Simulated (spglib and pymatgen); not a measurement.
# AuI2 structure problem

A powder of AuI₂ is tetragonal.

Simulated powder pattern, Cu Kα, λ = 1.54184 Å (kinematic, ideal powder, no thermal factors, no anomalous dispersion; the 18 strongest lines at most, above 1 %, up to 2θ = 90°):

| 2θ (°) | I/Imax (%) |
|---|---|
| 11.47 | 100 |
| 21.58 | 36 |
| 22.35 | 48 |
| 24.51 | 53 |
| 27.76 | 45 |
| 31.79 | 28 |
| 32.88 | 17 |
| 38.75 | 80 |
| 41.41 | 14 |
| 43.98 | 29 |
| 45.61 | 14 |
| 46.76 | 14 |
| 47.16 | 21 |
| 50.99 | 15 |
| 52.81 | 15 |
| 55.28 | 12 |
| 66.43 | 15 |
| 77.35 | 22 |

Problem. Assign Miller indices and find the cell.

Solution. Centring P, a = 4.118 Å, b = 4.118 Å, c = 15.424 Å, α = 90.00°, β = 90.00°, γ = 90.00°. Lines: 11.47° (002), 21.58° (100), 22.35° (101), 24.51° (102), 27.76° (103), 31.79° (104), 32.88° (112), 38.75° (114), 41.41° (106), 43.98° (200), 45.61° (202), 46.76° (107), 47.16° (116), 50.99° (212), 52.81° (213), 55.28° (214), 66.43° (208), 77.35° (314). The structure behind the pattern has space group P4₂/mmc (No. 131); the lines alone need not fix it.

Structure: Materials Project mp-1214760, relaxed with DFT. By spglib and pymatgen, symprec 0.01 Å.
